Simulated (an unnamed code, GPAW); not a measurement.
# A Pb chain with two B atoms in line: transmission at several levels

How well does a Pb chain with two B atoms in line conduct at low bias, and how far do basis and functional move the answer?

Calculated with GPAW 26.7.0 and the unnamed code; unnamed-code plane waves; Landauer transmission by layers, zero bias, in the first sound run; inputs show where later runs differ.

### Step 1. The structure

The cell holds 12 atoms: 10 Pb and 2 B. Cell: a = 9.000 Å, b = 9.000 Å, c = 32.048 Å, α = 90.0°, β = 90.0°, γ = 90.0°. Regions: left lead, 5 atoms (5 Pb); channel, 2 atoms (2 B); right lead, 5 atoms (5 Pb). Vacuum lies along a and b. The structure is stacked along c, and the current runs across the ab planes.

Coordinates:

```cif
data_structure
_symmetry_space_group_name_H-M 'P 1'
_symmetry_Int_Tables_number 1
_cell_length_a 9.0000
_cell_length_b 9.0000
_cell_length_c 32.0478
_cell_angle_alpha 90.000
_cell_angle_beta 90.000
_cell_angle_gamma 90.000
_cell_volume 2595.87
loop_
_atom_site_label
_atom_site_type_symbol
_atom_site_fract_x
_atom_site_fract_y
_atom_site_fract_z
_atom_site_occupancy
Pb1 Pb 0.50000 0.50000 0.04524 1
Pb2 Pb 0.50000 0.50000 0.13573 1
Pb3 Pb 0.50000 0.50000 0.22622 1
Pb4 Pb 0.50000 0.50000 0.31671 1
Pb5 Pb 0.50000 0.50000 0.40720 1
B6 B 0.50000 0.50000 0.47582 1
B7 B 0.50000 0.50000 0.52418 1
Pb8 Pb 0.50000 0.50000 0.59280 1
Pb9 Pb 0.50000 0.50000 0.68329 1
Pb10 Pb 0.50000 0.50000 0.77378 1
Pb11 Pb 0.50000 0.50000 0.86427 1
Pb12 Pb 0.50000 0.50000 0.95476 1
```

### Step 2. Plane waves, LDA

A plane-wave run comes first: its basis does not favour the atoms, so it serves as the reference for the orbital bases.

The input, input.yaml:

```yaml
crystal:
  lattice:
    - [9.0, 0.0, 0.0]
    - [0.0, 9.0, 0.0]
    - [0.0, 0.0, 32.0478]
  atoms:
    - { symbol: Pb, position: [0.5, 0.5, 0.0452449154] }
    - { symbol: Pb, position: [0.5, 0.5, 0.1357347462] }
    - { symbol: Pb, position: [0.5, 0.5, 0.226224577] }
    - { symbol: Pb, position: [0.5, 0.5, 0.3167144079] }
    - { symbol: Pb, position: [0.5, 0.5, 0.4072042387] }
    - { symbol: B, position: [0.5, 0.5, 0.4758173728] }
    - { symbol: B, position: [0.5, 0.5, 0.5241826272] }
    - { symbol: Pb, position: [0.5, 0.5, 0.5927957613] }
    - { symbol: Pb, position: [0.5, 0.5, 0.6832855921] }
    - { symbol: Pb, position: [0.5, 0.5, 0.773775423] }
    - { symbol: Pb, position: [0.5, 0.5, 0.8642652538] }
    - { symbol: Pb, position: [0.5, 0.5, 0.9547550846] }
kpoints:
  mp_grid: { grid: [1, 1, 3] }
hamiltonian:
  xc: lda
scf:
  occupations: { method: fermi_dirac, width: 0.1 }
output:
  transmission:
    leads: [[0, 1]]
    e_range: [-2, 2]
    de: 0.05
    kmesh: [1, 1]
    reduced_basis: true
  write_potential: true
  write_density: true
  volumetric_format: npy
```

The run is started by

```console
$ dft run input.yaml --threads 2 --pin off --max-ram 4096MiB --backend cpu --events-out ev --progress --plain --runs-dir out
```

Numbers of over 12 decimals in the logs are rounded to 6 here.

The log of the run:

```text
Engine: dft, aarch64-unknown-linux-gnu
Pseudopotentials: kind: paw
Pseudopotential: Pb, paw, valence charge 14, recommended cutoff 420 eV (normal), Pb.paw
Pseudopotential: B, paw, valence charge 3, recommended cutoff 420 eV (normal), B.paw
Functional definition: SPW92
  exchange = slater_x
  correlation = pw_c
Crystal: 12 atoms, lattice volume = 2595.872 Å³
Basis set: ecut = 420 eV, 50663 PW (Γ)
Bands: 88, of which v1, the nominal top of the filled ones, is band 73 counted from 1 (72 counted from 0)
Symmetry: 16 space group operations
Space group: P4/mmm (ITA 123), of the structure as read, at distance tolerance 1.4e-4 Å
k-points: 2 of 3
Non-local potential: Pb, projectors of the file, l = 0: 2, l = 1: 2, l = 2: 2, l = 3: 2
Non-local potential: B, projectors of the file, l = 0: 2, l = 1: 2, l = 2: 1
PAW form: soft (Blöchl's): semilocal exchange-correlation on the pseudo side does not see the compensation charge
PAW frozen core: Pb, regenerated for the run's functional, and the local potential with it (the file was generated under x = pbe(κ = 0.804, μ = 0.219515), c = pbe(β = 0.066725))
PAW frozen core: B, regenerated for the run's functional, and the local potential with it (the file was generated under x = pbe(κ = 0.804, μ = 0.219515), c = pbe(β = 0.066725))
PAW one-centre angular grid: Pb, 590 points (default); XC on 64 Gauss nodes
PAW one-centre angular grid: B, 110 points (default); XC on 64 Gauss nodes
Initial density: superposition of atomic densities (neutral atoms: chi_scale 0, normalization atom), corrected by the library's trained network
Initial wavefunctions: pseudopotential atomic-orbital guess
Functional: x = slater, c = lda
SCF iter   1: F=—  HF=-116301.451705 eV  |F-HF|=—  |Δ(HF+E_count)|=         —  Δρ=5.64e-3  dr2=4.57e0  ethr=1.77e-3  ⟨swp⟩=7.0  Hψ=676  notcnv=0
preconditioner: auto → LDOS  [metal: Δε(μ)=0.104 eV  Ē_g=4.140 eV  σ=0.100 eV  W_gap=0.24  n_scr=220 (ndim 8)  ℏωp=4.2 eV  f_vac=0.718  D(μ)=15.28/eV (n_scr^D=50)  β→1.0]
SCF iter   2: F=—  HF=-116301.345197 eV  |F-HF|=—  |Δ(HF+E_count)|=   1.07e-1  Δρ=4.09e-3  dr2=1.54e0  ethr=1.77e-3  ⟨swp⟩=4.0  Hψ=294  notcnv=0
SCF iter   3: F=—  HF=-116301.209326 eV  |F-HF|=—  |Δ(HF+E_count)|=   1.36e-1  Δρ=6.83e-4  dr2=1.00e-1  ethr=1.06e-3  ⟨swp⟩=3.0  Hψ=244  notcnv=0
SCF iter   4: F=—  HF=-116301.201667 eV  |F-HF|=—  |Δ(HF+E_count)|=   7.66e-3  Δρ=2.64e-4  dr2=4.29e-3  ethr=6.88e-5  ⟨swp⟩=2.5  Hψ=233  notcnv=0
SCF iter   5: F=—  HF=-116301.201587 eV  |F-HF|=—  |Δ(HF+E_count)|=   8.01e-5  Δρ=1.35e-4  dr2=2.46e-3  ethr=2.94e-6  ⟨swp⟩=2.0  Hψ=324  notcnv=0
SCF iter   6: F=—  HF=-116301.201454 eV  |F-HF|=—  |Δ(HF+E_count)|=   1.33e-4  Δρ=5.39e-5  dr2=3.45e-4  ethr=1.68e-6  ⟨swp⟩=2.5  Hψ=325  notcnv=0
SCF iter   7: F=—  HF=-116301.201448 eV  |F-HF|=—  |Δ(HF+E_count)|=   6.59e-6  Δρ=1.16e-5  dr2=4.11e-6  ethr=2.36e-7  ⟨swp⟩=2.5  Hψ=261  notcnv=0
SCF iter   8: F=—  HF=-116301.201874 eV  |F-HF|=—  |Δ(HF+E_count)|=   4.27e-4  Δρ=4.51e-6  dr2=8.55e-7  ethr=2.81e-9  ⟨swp⟩=2.5  Hψ=336  notcnv=0
SCF iter   9: F=-116301.201875 eV  HF=-116301.201875 eV  |F-HF|=2.90e-8  |Δ(HF+E_count)|=   6.74e-7  Δρ=1.12e-6  dr2=4.15e-8  ethr=6.85e-11  ⟨swp⟩=5.0  Hψ=798  notcnv=0
SCF 1 converged in 9 iterations: F = -116301.201875 eV  dr2 = 4.15e-8
  greatest PAW one-centre occupation: 0.980 electrons in one spin orbital (limit 2), on the Pb atom at site 7 (counted from 0), in its partial waves of l = 2
transmission: 5 of 46 steps passed
transmission: 10 of 46 steps passed
[...]
transmission: 46 of 46 steps passed
WARN: The output density's exchange-correlation potential varies sharply where the density is thin. Do not read a vacuum level from v_tot or v_xc, or from such a field of the output density. On a cell that repeats whose density bears no net charge and no dipole along the vacuum's axis use v_es (v_loc + v_h of the components); under efield.dipole_correction with no amplitude use v_es + v_field, which holds any externa [...]
SCF converged after 9 iterations
Free energy (F): -116301.201875 eV
Harris-Foulkes:  -116301.201875 eV  (|F-HF|=2.90e-8)
Internal energy: -116300.704632 eV  (E = F + TS)
E sigma→0 (E₀):  -116300.953253 eV
Entropy (-TS):   -0.497243 eV (-41.437 meV/atom)
Fermi energy:    -2.717556 eV
--- Per-component energies (eV) ---
  E_band       = -2272.238312
  E_kinetic    = 2975.222292
  E_local      = -29494.364475  (includes V_loc(G=0)·N_el)
  E_nonlocal   = 3564.355645
  E_hartree    = 12721.751963
  E_xc         = -2229.634913
  E_vxc        = -1378.218093  (∫ρ·V_xc dr)
  E_paw        = -101176.267086  (= ΣΔE_a)
  E_vpaw       = -3382.729421  (= ΣTr[D̂ρ^β])
  E_aug_tail   = 0.000448  (compensation charges beyond the density's cutoff)
  E_ewald      = -2661.083038
  E_core_change = -0.685468  (= ΣΔE_core)
  E_smearing   = -0.497243  (= −TS)
  E_closure    = -0.000000  (closes the sum)
  Σ components = -116301.201875   (vs F -116301.201875, Δ=0.00e0)
--- Band table (eV) ---
  k-point 0: bands = [... 69 lower, -3.2351, -3.0396, -2.8020, -2.8020, -2.7360, -2.7360, -1.9930, -1.9930, ... 11 higher]
  k-point 1: bands = [... 69 lower, -3.1433, -2.9676, -2.9676, -2.7863, -2.5352, -2.5352, -2.2660, -2.2660, ... 11 higher]
--- Transmission ---
  basis      : 717 plane waves across, 46 finite elements along
  points     : 1, standing for a mesh of 1 x 1
  energies   : 81 from -2.000000 to 2.000000 eV about the Fermi level, 0.050000 eV apart; the leads are filled to 0.000000 eV, and channels, transmission and decay are at 0.000000 eV
  crystal 0  : Pb1, at the sites [0, 1], period 2.9000 Å, over 29.00 Å; its Hamiltonian steps by up to 18.6 meV
    offset         : up to 0.0000 Å between an atom of the period and one for which it stands
    channels       : 3.000000e0 a spin
    conductance    : none, the energies end too early or step too widely for 300 K: set another output.transmission.e_range or a lower de, or, where they end at an eighth of basis.ecutwfc, a higher one
  junction   : crystal 0 to crystal 0, -0.00 to 29.15 Å
    transmission   : 1.985760e0 a spin
    conductance    : none, the energies end too early or step too widely for 300 K: set another output.transmission.e_range or a lower de, or, where they end at an eighth of basis.ecutwfc, a higher one
```

It took 32 min on 2 threads of Arm Neoverse V2, shared host; peak memory 3.2 GiB; 59 min of CPU time.

This step gave:

| Item | Value |
| --- | --- |
| free energy | -116301.2019 eV |
| smearing term TS | 0.4972 eV |
| symmetry operations | 16 |
| lead level | 0 eV from the Fermi level |
| transmission at the Fermi level (one spin) | 1.986 |
| open channels of the lead at the Fermi level (one spin) | 3 |
| step of the potential along the lead | 18.6 meV |
| offset of the lead | 0 Å |

One spin. Transmission, zone mean against energy, zero at the Fermi level:

| energy (eV) | transmission, zone mean |
| --- | --- |
| -2.00 | 0.512 |
| -1.85 | 0.431 |
| -1.70 | 0.373 |
| -1.60 | 0.342 |
| -1.45 | 0.305 |
| -1.30 | 0.277 |
| -1.15 | 0.254 |
| -1.05 | 0.241 |
| -0.90 | 0.224 |
| -0.75 | 0.210 |
| -0.60 | 1.19 |
| -0.50 | 1.59 |
| -0.35 | 1.83 |
| -0.20 | 1.93 |
| -0.05 | 1.97 |
| 0.00 | 1.99 |
| 0.05 | 2.00 |
| 0.20 | 2.02 |
| 0.35 | 2.05 |
| 0.50 | 2.08 |
| 0.60 | 2.09 |
| 0.75 | 2.11 |
| 0.90 | 2.12 |
| 1.05 | 2.12 |
| 1.15 | 2.12 |
| 1.30 | 2.12 |
| 1.45 | 2.11 |
| 1.60 | 2.11 |
| 1.70 | 2.11 |
| 1.85 | 2.11 |
| 2.00 | 2.11 |

One spin. The open channels, zone mean by energy, zero at the Fermi level:

```
energy (eV)  open channels, zone mean
      -2.00                         1
      -1.85                         1
      -1.70                         1
      -1.60                         1
      -1.45                         1
      -1.30                         1
      -1.15                         1
      -1.05                         1
      -0.90                         1
      -0.75                         1
      -0.60                         3
      -0.50                         3
      -0.35                         3
      -0.20                         3
      -0.05                         3
       0.00                         3
       0.05                         3
       0.20                         3
       0.35                         3
       0.50                         3
       0.60                         3
       0.75                         3
       0.90                         3
       1.05                         3
       1.15                         3
       1.30                         3
       1.45                         3
       1.60                         3
       1.70                         3
       1.85                         3
       2.00                         3
```

Crystal 0, spin -, k parallel (0, 0); distinct values, listed up to 1.5 1/Å. Im kz of the slowest decaying states against energy, zero at the Fermi level:

```csv
energy (eV),decay 1 (Å⁻¹),decay 2 (Å⁻¹),decay 3 (Å⁻¹),decay 4 (Å⁻¹)
-2.000,0.517,1.19,1.31,1.33
-1.800,0.478,1.16,1.29,1.32
-1.600,0.435,1.14,1.27,1.30
-1.400,0.386,1.11,1.25,1.28
-1.200,0.329,1.09,1.23,1.27
-1.000,0.258,1.06,1.21,1.25
-0.800,0.156,1.04,1.18,1.23
-0.600,1.01,1.16,1.21,1.27
-0.400,0.985,1.14,1.20,1.25
-0.200,0.957,1.11,1.18,1.22
0.000,0.928,1.09,1.16,1.20
0.200,0.898,1.06,1.14,1.18
0.400,0.867,1.04,1.12,1.15
0.600,0.835,1.01,1.10,1.13
0.800,0.802,0.985,1.08,1.11
1.000,0.767,0.957,1.06,1.08
1.200,0.731,0.928,1.03,1.05
1.400,0.693,0.899,1.01,1.03
1.600,0.653,0.869,0.989,1.00
1.800,0.610,0.837,0.966,0.973
2.000,0.564,0.804,0.941,0.944
```

Crystal 0, spin -, k parallel (0, 0). Re kz of states that move upwards against energy, zero at the Fermi level:

| energy (eV) | channel 1 (Å⁻¹) | channel 2 = channel 3 (Å⁻¹) |
| --- | --- | --- |
| -2.000 | -0.988 | - |
| -1.800 | -0.961 | - |
| -1.600 | -0.937 | - |
| -1.400 | -0.916 | - |
| -1.200 | -0.896 | - |
| -1.000 | -0.877 | - |
| -0.800 | -0.858 | - |
| -0.600 | -0.840 | 0.137 |
| -0.400 | -0.823 | 0.250 |
| -0.200 | -0.806 | 0.328 |
| 0.000 | -0.790 | 0.391 |
| 0.200 | -0.774 | 0.447 |
| 0.400 | -0.758 | 0.497 |
| 0.600 | -0.742 | 0.544 |
| 0.800 | -0.727 | 0.587 |
| 1.000 | -0.712 | 0.629 |
| 1.200 | -0.697 | 0.670 |
| 1.400 | -0.682 | 0.709 |
| 1.600 | -0.667 | 0.748 |
| 1.800 | -0.653 | 0.787 |
| 2.000 | -0.638 | 0.825 |

The electrostatic potential energy of an electron (with the applied field's), less the Fermi level, planar mean oscillates, so the rows of the table below give means over windows of 2.82 Å about each position, cut where the curve ends. Its maxima inside the range that stand out by 2 % of the span (Å: eV): 3.0: 4.14, 5.8: 4.16, 8.8: 4.16, 11.6: 4.20, 14.5: 4.52, 16.0: 4.79, 17.5: 4.52, 20.5: 4.20, 23.3: 4.16, 26.3: 4.16, 29.1: 4.14. Its minima: 1.5: 2.30, 4.3: 2.29, 7.3: 2.32, 10.1: 2.33, 13.1: 2.42, 15.1: 3.91, 16.9: 3.91, 19.0: 2.42, 22.0: 2.33, 24.8: 2.32, 27.7: 2.29, 30.6: 2.30.

Table of electrostatic potential energy of an electron (with the applied field's), less the Fermi level, planar mean by z; means over each step:

| z (Å) | electrostatic potential energy of an electron (with the applied field's), less the Fermi level, planar mean (eV) |
| --- | --- |
| 1.41 | 3.18 |
| 4.23 | 3.18 |
| 7.05 | 3.20 |
| 9.87 | 3.21 |
| 12.69 | 3.32 |
| 15.51 | 4.31 |
| 18.33 | 3.43 |
| 21.15 | 3.25 |
| 23.97 | 3.24 |
| 26.79 | 3.22 |
| 29.61 | 3.22 |

The valence density, planar mean oscillates, so the rows of the table below give means over windows of 2.97 Å about each position, cut where the curve ends. Its maxima inside the range that stand out by 2 % of the span (Å: e/Å³): 1.5: 0.140, 4.3: 0.139, 7.3: 0.141, 10.1: 0.139, 13.1: 0.139, 16.2: 0.0274, 19.0: 0.139, 22.0: 0.139, 24.8: 0.141, 27.7: 0.139, 30.6: 0.140. Its minima: 2.8: 0.0147, 5.8: 0.0146, 8.8: 0.0141, 11.6: 0.0141, 14.4: 0.0205, 17.7: 0.0205, 20.5: 0.0141, 23.3: 0.0141, 26.3: 0.0146, 29.2: 0.0147.

The valence density, planar mean by z; means over each step:

z (Å), valence density, planar mean (e/Å³) and a bar from the least value:
```
     1.49      0.059 #####################
     4.46      0.059 #####################
     7.42      0.059 #####################
    10.39      0.058 #####################
    13.36      0.060 ######################
    16.33      0.024 
    19.30      0.058 #####################
    22.27      0.059 #####################
    25.24      0.059 #####################
    28.21      0.059 #####################
    31.18      0.073 ##############################
```

T at the Fermi level is 1.99 of 3 open channels a spin, without spin-orbit coupling, which is large for these atoms.

(Continued in part 2 of 3.)

[Logs are printed without paths, hosts, clocks, repeated set-up lines and the standing remarks that a program may print on its own settings, such as how far it seeks lower states.]

[Hosts, paths, dates, database ids (printed as entryN), source tags and the programs' standing remarks are cut or masked in the printed files.]
